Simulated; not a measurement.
## AlP (zincblende (110) film, 3 layers): converging the G0W0 gap

Aim: see how the G0W0 gap of AlP (zincblende (110) film, 3 layers) on LDA moves with empty bands and screening cutoff, and what each rung costs.

Calculated with an electronic-structure code; G0W0 on LDA, plane waves, PAW; PAW set soft_1.

## Step 1: The structure

The cell holds 6 atoms: 3 Al and 3 P. Cell: a = 3.854 Å, b = 5.451 Å, c = 31.600 Å, α = 90.0°, β = 90.0°, γ = 90.0°. It derives from AlP. Vacuum lies along c.

The structure was relaxed with LDA (ions only). The runs that relaxed it are not among those shown. The Coulomb interaction is cut off across the vacuum.

## Step 2: 223 empty bands, screening to 28 eV

G0W0 replaces the xc potential by the self-energy, built once from these orbitals. Only a window of levels is corrected, while the sums run over the empty bands that the input names. This step takes PAW set soft_1 files.

Contents of input.yaml:

```yaml
crystal:
  lattice:
    - [3.8544390642, 0.0, 0.0]
    - [0.0, 5.451, 0.0]
    - [0.0, 0.0, 31.6]
  atoms:
    - { symbol: Al, position: [0.0, 0.0383532066, 0.4507763172] }
    - { symbol: P, position: [0.5, 0.2501740237, 0.433693182] }
    - { symbol: Al, position: [0.5, 0.4581954015, 0.5] }
    - { symbol: P, position: [0.0, 0.7147501378, 0.5] }
    - { symbol: Al, position: [0.0, 0.0383532066, 0.5492236828] }
    - { symbol: P, position: [0.5, 0.2501740237, 0.566306818] }
  periodic: [true, true, false]
kpoints:
  mp_grid: { grid: [4, 2, 1] }
hamiltonian:
  xc: lda
  pseudopotentials: { kind: paw, paw: { folder: soft_1 }, xc_functional: pbe }
scf:
  occupations: { method: fixed }
gw:
  n_empty_bands: 223
  ecut_chi: 28
  qp_bands: [v2, c2]
  qp_kpoints: band_edges
  screening: { model: contour_deformation }
```

The run is started by

```console
$ dft run input.yaml --threads 8 --pin off --max-ram 17510MiB --backend cpu --events-out ev --progress --plain --runs-dir out
```

Numbers of over 12 decimals in the logs are rounded to 6 here.

Log:

```text
Engine: dft, aarch64-unknown-linux-gnu
Pseudopotentials: kind: paw
Pseudopotential: Al, paw, valence charge 3, recommended cutoff 420 eV (normal), soft_1/Al.paw
Pseudopotential: P, paw, valence charge 5, recommended cutoff 420 eV (normal), soft_1/P.paw
Functional definition: SPW92
  exchange = slater_x
  correlation = pw_c
Crystal: 6 atoms, lattice volume = 663.933 Å³
Basis set: ecut = 420 eV, 12991 PW (Γ)
Bands: 18, of which v1, the nominal top of the filled ones, is band 12 counted from 1 (11 counted from 0)
Symmetry: 4 space group operations
Space group: Pmm2 (ITA 25), of the structure as read, at distance tolerance 8.7e-5 Å
k-points: 6 of 8
Non-local potential: Al, projectors of the file, l = 0: 2, l = 1: 2, l = 2: 1
Non-local potential: P, projectors of the file, l = 0: 2, l = 1: 2, l = 2: 1
PAW form: soft (Blöchl's): semilocal exchange-correlation on the pseudo side does not see the compensation charge
PAW frozen core: Al, regenerated for the run's functional, and the local potential with it (the file was generated under x = pbe(κ = 0.804, μ = 0.219515), c = pbe(β = 0.066725))
PAW frozen core: P, regenerated for the run's functional, and the local potential with it (the file was generated under x = pbe(κ = 0.804, μ = 0.219515), c = pbe(β = 0.066725))
PAW one-centre angular grid: Al, 110 points (default); XC on 64 Gauss nodes
PAW one-centre angular grid: P, 110 points (default); XC on 64 Gauss nodes
Initial density: superposition of atomic densities (neutral atoms: chi_scale 0, normalization atom)
Initial wavefunctions: pseudopotential atomic-orbital guess
Functional: x = slater, c = lda
SCF iter   1: F=—  HF=-3719.133166 eV  |F-HF|=—  |Δ(HF+E_count)|=         —  Δρ=2.15e-2  dr2=5.92e0  ethr=3.10e-3  ⟨swp⟩=7.2  Hψ=741  notcnv=0  defer=22
preconditioner: auto → Resta (q_TF=auto, 1.569 Å⁻¹)  ε∞=1.7  [insulator: Δε(μ)=1.193 eV  Ē_g=8.232 eV  n_scr=36 (ndim 8)  ℏωp=7.1 eV  f_vac=0.719  ε∞_Penn≈1.7  vacuum switching on, ρ_ref=4.9e-3 e/Å³]
SCF iter   2: F=—  HF=-3717.164303 eV  |F-HF|=—  |Δ(HF+E_count)|=    1.97e0  Δρ=7.98e-3  dr2=4.29e-1  ethr=3.10e-3  ⟨swp⟩=4.8  Hψ=347  notcnv=0  defer=23
SCF iter   3: F=—  HF=-3717.040724 eV  |F-HF|=—  |Δ(HF+E_count)|=   1.24e-1  Δρ=2.86e-3  dr2=6.10e-2  ethr=1.79e-3  ⟨swp⟩=3.0  Hψ=167  notcnv=0  defer=24
SCF iter   4: F=—  HF=-3717.027452 eV  |F-HF|=—  |Δ(HF+E_count)|=   1.33e-2  Δρ=7.71e-4  dr2=1.20e-2  ethr=2.54e-4  ⟨swp⟩=4.0  Hψ=244  notcnv=0  defer=24
SCF iter   5: F=—  HF=-3717.024885 eV  |F-HF|=—  |Δ(HF+E_count)|=   2.57e-3  Δρ=1.92e-4  dr2=5.90e-4  ethr=5.00e-5  ⟨swp⟩=2.5  Hψ=162  notcnv=0  defer=24
SCF iter   6: F=—  HF=-3717.024828 eV  |F-HF|=—  |Δ(HF+E_count)|=   5.63e-5  Δρ=9.00e-5  dr2=6.57e-5  ethr=2.46e-6  ⟨swp⟩=3.0  Hψ=230  notcnv=0  defer=24
SCF iter   7: F=—  HF=-3717.024849 eV  |F-HF|=—  |Δ(HF+E_count)|=   2.03e-5  Δρ=2.46e-5  dr2=5.33e-6  ethr=2.74e-7  ⟨swp⟩=2.8  Hψ=189  notcnv=0  defer=24
SCF iter   8: F=—  HF=-3717.024850 eV  |F-HF|=—  |Δ(HF+E_count)|=   9.18e-7  Δρ=5.19e-6  dr2=3.47e-7  ethr=2.22e-8  ⟨swp⟩=2.8  Hψ=217  notcnv=0  defer=24
SCF iter   9: F=-3717.024850 eV  HF=-3717.024850 eV  |F-HF|=2.07e-8  |Δ(HF+E_count)|=   6.69e-8  Δρ=1.52e-6  dr2=3.79e-8  ethr=4.17e-10  ⟨swp⟩=19.0  Hψ=829  notcnv=0
SCF 1 converged in 9 iterations: F = -3717.024850 eV  dr2 = 3.79e-8
  greatest PAW one-centre occupation: 0.790 electrons in one spin orbital (limit 2), on the P atom at site 5 (counted from 0), in its partial waves of l = 0
NSCF: frozen V_eff on 6 k-points
G₀W₀ screening: q 1/6
[... further progress lines ...]
SCF converged after 9 iterations
Free energy (F): -3717.024850 eV
Harris-Foulkes:  -3717.024850 eV  (|F-HF|=2.07e-8)
Internal energy: -3717.024850 eV  (E = F + TS)
E sigma→0 (E₀):  -3717.024850 eV
Fermi energy:    -5.712248 eV
--- Per-component energies (eV) ---
  E_band       = -236.829386
  E_kinetic    = 270.107821
  E_local      = -15152.654719  (includes V_loc(G=0)·N_el)
  E_nonlocal   = 133.926359
  E_hartree    = 7408.009471
  E_xc         = -325.308172
  E_vxc        = -267.750831  (∫ρ·V_xc dr)
  E_paw        = -2923.617361  (= ΣΔE_a)
  E_vpaw       = -36.474918  (= ΣTr[D̂ρ^β])
  E_aug_tail   = -0.000011  (compensation charges beyond the density's cutoff)
  E_ewald      = 6871.992557
  E_core_change = 0.519205  (= ΣΔE_core)
  E_smearing   = -0.000000  (= −TS)
  E_closure    = 0.000000  (closes the sum)
  Σ components = -3717.024850   (vs F -3717.024850, Δ=0.00e0)
--- Band table (eV; the first three rows and the last of 6) ---
  k-point 0: bands = [... 8 lower, -6.5383, -6.3594, -6.2838, -5.8965, -4.0673, -3.6509, -2.2163, -2.1702, ... 2 higher]
  k-point 1: bands = [... 8 lower, -6.7162, -6.7104, -6.4972, -5.7122, -3.9228, -2.9439, -2.6186, -1.9234, ... 2 higher]
  k-point 2: bands = [... 8 lower, -7.5878, -7.3524, -6.4613, -6.0898, -4.0589, -2.6840, -2.3089, -1.9148, ... 2 higher]
  k-point 5: bands = [... 8 lower, -7.8356, -7.4256, -6.1299, -5.8725, -4.2843, -2.6332, -2.3584, -1.7583, ... 2 higher]
--- G₀W₀: contour deformation, 7 samples at zero and on the imaginary axis and 1 off it, 8 q-points, 223 empty bands' worth ---
  eigenvalues of the whole cell's RPA ε∞ on this k-mesh (on a slab, of 1 + 4πα/V) = 1.1803, 2.4669, 3.9023; static W/v taken at q = 0 is 0.513858
  gw.qp_kpoints: band_edges: 6 of 6 stored k-points solved, in 1 pass; an edge of the gap read off the rows below is read off those points alone
    ik  band        ε_KS         Σx   Σc(E_QP)       V_xc       Z   E_QP_lin       E_QP  E_QP is
     0    11     -6.2838   -14.9851     1.9495   -12.9477  0.7062    -6.3724    -6.3716  root
     0    12     -5.8965   -16.0073     1.9894   -14.0179  0.7269    -5.8964    -5.8964  root
     0    13     -4.0673    -6.2710    -3.2283   -10.3161  0.7399    -3.2196    -3.2506  root
     0    14     -3.6509    -5.8996    -3.2602    -9.8967  0.7384    -2.8897    -2.9139  root
     1    11     -6.4972   -16.0369     2.1653   -13.7752  0.7153    -6.5935    -6.5936  root
     1    12     -5.7122   -15.0698     1.9044   -13.0980  0.7176    -5.7798    -5.7796  root
     1    13     -3.9228    -5.8811    -3.4320   -10.1543  0.7370    -3.0468    -3.0816  root
     1    14     -2.9439    -6.8491    -3.5984   -11.4157  0.7309    -1.9252    -1.9757  root
     2    11     -6.4613   -14.9572     2.1210   -12.6872  0.7009    -6.6098    -6.6104  root
     2    12     -6.0898   -14.2318     1.9582   -12.1218  0.7107    -6.2441    -6.2416  root
     2    13     -4.0589    -6.6291    -3.1219   -10.5289  0.7252    -3.2521    -3.2811  root
     2    14     -2.6840    -6.3544    -3.4155   -10.5867  0.7307    -1.8379    -1.8673  root
     3    11     -6.5664   -14.9036     2.1053   -12.6757  0.6968    -6.6886    -6.6890  root
     3    12     -5.9454   -14.7006     2.0014   -12.5602  0.7114    -6.0855    -6.0845  root
     3    13     -3.7295    -6.1274    -3.4218   -10.3735  0.7254    -2.8715    -2.9052  root
     3    14     -2.3951    -5.0924    -3.6324    -9.4975  0.7213    -1.5936    -1.6224  root
     4    11     -6.8678   -14.5019     2.3406   -11.9255  0.6766    -7.1069    -7.1036  root
     4    12     -5.8546   -14.7240     1.9922   -12.5902  0.7076    -5.9970    -5.9962  root
     4    13     -5.4033    -5.9571    -2.9536    -9.6191  0.7388    -4.6762    -4.6949  root
     4    14     -3.3605    -5.7336    -3.4659   -10.0769  0.7317    -2.4470    -2.4831  root
     5    11     -6.1299   -14.9303     1.9935   -12.8089  0.7097    -6.2579    -6.2578  root
     5    12     -5.8725   -14.7077     1.9623   -12.6257  0.7086    -5.9926    -5.9921  root
     5    13     -4.2843    -5.9357    -3.2523    -9.9528  0.7322    -3.4913    -3.5195  root
     5    14     -2.6332    -6.4345    -3.5955   -10.9518  0.7291    -1.6746    -1.7114  root
```

The job ended after 31 s (8 threads of Arm Neoverse V1, shared host; peak memory 4.4 GiB; 3.8 min of CPU time).

This step gave:

| Item | Value |
| --- | --- |
| bands summed | 235 |
| plane waves in the screening matrix | 225 |
| q-points in the mesh | 8 |
| G0W0 gap on the mesh | 1.085 eV |
| k of the valence top | 0, -0.5, 0 |
| k of the conduction bottom | -0.5, 0, 0 |
| starting gap on the mesh | 0.3089 eV |
| Z at the valence top | 0.7176 |
| Z at the conduction bottom | 0.7388 |
| least direct G0W0 gap on the computed points | 1.301 eV |

The gap on the mesh goes from 0.31 eV to 1.08 eV, a correction of +0.78 eV. Between the two edge states, bare exchange in place of the xc potential would open the gap by 5.63 eV, and correlation takes back 4.86 eV.

## Step 3: 533 empty bands, screening to 50 eV

Another rung: the empty bands reach about as high as the screening cutoff, so the two stay in balance.

input.yaml: that of step 2 with these lines changed.

```diff
@@ -20,5 +20,6 @@
   occupations: { method: fixed }
+  convergence: { dr2_threshold: 1.0e-10 }
 gw:
-  n_empty_bands: 223
-  ecut_chi: 28
+  n_empty_bands: 533
+  ecut_chi: 50.0
   qp_bands: [v2, c2]
```

Log:

```text
[...]
Crystal: 6 atoms, lattice volume = 663.933 Å³
Basis set: ecut = 420 eV, 12991 PW (Γ)
Bands: 18, of which v1, the nominal top of the filled ones, is band 12 counted from 1 (11 counted from 0)
[... 1 set-up line left out ...]
[...]
k-points: 6 of 8
[...]
SCF iter   1: F=—  HF=-3719.133166 eV  |F-HF|=—  |Δ(HF+E_count)|=         —  Δρ=2.15e-2  dr2=5.92e0  ethr=3.10e-3  ⟨swp⟩=7.2  Hψ=741  notcnv=0  defer=22
[...]
SCF iter  11: F=-3717.024850 eV  HF=-3717.024850 eV  |F-HF|=3.00e-11  |Δ(HF+E_count)|=  1.74e-10  Δρ=9.09e-8  dr2=9.37e-11  ethr=1.00e-12  ⟨swp⟩=17.5  Hψ=940  notcnv=0
SCF 1 converged in 11 iterations: F = -3717.024850 eV  dr2 = 9.37e-11
[...]
NSCF: frozen V_eff on 6 k-points
G₀W₀ screening: q 1/6
[... further progress lines ...]
SCF converged after 11 iterations
Free energy (F): -3717.024850 eV
[...]
Internal energy: -3717.024850 eV  (E = F + TS)
E sigma→0 (E₀):  -3717.024850 eV
Fermi energy:    -5.712112 eV
[...]
--- Band table (eV; the first three rows and the last of 6) ---
  k-point 0: bands = [... 8 lower, -6.5382, -6.3592, -6.2837, -5.8963, -4.0672, -3.6507, -2.2162, -2.1701, ... 2 higher]
  k-point 1: bands = [... 8 lower, -6.7160, -6.7103, -6.4971, -5.7121, -3.9227, -2.9438, -2.6185, -1.9233, ... 2 higher]
  k-point 2: bands = [... 8 lower, -7.5877, -7.3523, -6.4612, -6.0897, -4.0588, -2.6839, -2.3087, -1.9147, ... 2 higher]
  k-point 5: bands = [... 8 lower, -7.8355, -7.4255, -6.1298, -5.8724, -4.2841, -2.6330, -2.3583, -1.7582, ... 2 higher]
[...]
`?` marks the rows in doubt; gw_qp.tsv's column doubts and the gw_qp event give each row's grounds
[...]
0    11     -6.2837   -14.9851     1.7164   -12.9477  0.6998    -6.6082    -6.6046  root
     0    12     -5.8963   -16.0073     1.7124   -14.0179  0.7192    -6.1759    -6.1733  root
     0    13     -4.0672    -6.2710    -3.4019   -10.3161  0.7352    -3.4072    -3.4241  root
     0    14     -3.6507    -5.8996    -3.3761    -9.8967  0.7348    -3.0129    -3.0297  root
     1    11     -6.4971   -16.0369     1.9162   -13.7752  0.7095    -6.8480    -6.8426  root ?
     1    12     -5.7121   -15.0698     1.6518   -13.0981  0.7099    -6.0358    -6.0320  root
     1    13     -3.9227    -5.8811    -3.5959   -10.1543  0.7318    -3.2265    -3.2454  root
     1    14     -2.9438    -6.8491    -3.7710   -11.4157  0.7237    -2.1201    -2.1482  root
     2    11     -6.4612   -14.9572     1.8926   -12.6872  0.6947    -6.8445    -6.8387  root
[...]
5    11     -6.1298   -14.9303     1.7578   -12.8089  0.7041    -6.4984    -6.4934  root
     5    12     -5.8724   -14.7077     1.7289   -12.6257  0.7006    -6.2300    -6.2254  root
     5    13     -4.2841    -5.9357    -3.4095    -9.9528  0.7276    -3.6606    -3.6765  root
     5    14     -2.6330    -6.4345    -3.7840   -10.9518  0.7244    -1.8774    -1.8998  root
```

Run time: 2.2 min. Hardware: 8 threads; peak memory 11 GiB.

This step gave:

| Property | Result |
| --- | --- |
| bands summed | 545 |
| plane waves in the screening matrix | 543 |
| q-points in the mesh | 8 |
| G0W0 gap on the mesh | 1.181 eV |
| k of the valence top | 0, -0.5, 0 |
| k of the conduction bottom | -0.5, 0, 0 |
| starting gap on the mesh | 0.3089 eV |
| Z at the valence top | 0.7099 |
| Z at the conduction bottom | 0.7346 |
| least direct G0W0 gap on the computed points | 1.377 eV |

Against the run with 4×2×1 mesh, 223 empty bands, screening to 28 eV, PAW set soft_1 files, the gap moves by +0.10 eV.

## Step 4: Convergence and cost

Times are wall times on 8 threads of Arm Neoverse V1, shared host, good to a factor of about two.

```csv
mesh,files,frequency,bands summed,cutoff (eV),start (eV),G0W0 (eV),time,host memory (GiB)
4×2×1,PAW set soft_1,contour deformation,235,28,0.309,1.085,31 s,4.4
4×2×1,PAW set soft_1,contour deformation,545,50,0.309,1.181,2.2 min,11
```

How the two edges are built up, in eV (the quasiparticle level is the starting level plus Σx plus Σc less Vxc):

```
      run               edge  start      Σx     Σc     Vxc     Z     QP
235 bands        valence top  -5.71  -15.07   1.90  -13.10  0.72  -5.78
235 bands  conduction bottom  -5.40   -5.96  -2.95   -9.62  0.74  -4.69
545 bands        valence top  -5.71  -15.07   1.65  -13.10  0.71  -6.03
545 bands  conduction bottom  -5.40   -5.96  -3.11   -9.62  0.73  -4.85
```

## Step 5: Results

```json
{"235 bands, 28 eV": "1.085 eV", "545 bands, 50 eV": "1.181 eV", "estimated limit in bands and cutoff": "1.25 eV", "mesh and start": "4×2×1, LDA"}
```

In words: A line in one over the bands through the two rungs gives 1.25 eV, +0.07 eV from the top rung; with two points alone it is an unchecked estimate. The rungs stand 0.17 eV (235 bands) and 0.07 eV (545 bands) from it. From 235 to 545 bands the gap moves by +0.10 eV while the time grows 4.3-fold. Σc changes by −0.25 eV at the valence top and −0.16 eV at the conduction bottom, so the levels themselves move more than the gap between them. Mesh or cutoff lie under what a gap needs, so these runs test behaviour and cost; their gaps are not to be quoted. In a film the band edges may be surface states, so its gap need not approach the bulk's. At these cutoffs the gaps of films stand short of the band limit, often by tenths of an eV, while the trend with thickness is less touched. The mesh in the plane is coarse for a sheet; gap and any exciton binding can still move on denser ones.

[Paths, hosts, dates, memory and timing lines, banners, echoed tables and standing remarks are left out of the program output.]

[Logs are printed without paths, hosts, clocks, repeated set-up lines and the standing remarks that a program may print on its own settings, such as how far it seeks lower states.]

[Runs of the session that timed out or met a known fault of the program may be left out.]

[Cells called generated may have been cut or substituted from an entry of the Crystallography Open Database or the Materials Project.]

[Hosts, paths, dates, database ids (printed as entryN), source tags and the programs' standing remarks are cut or masked in the printed files.]
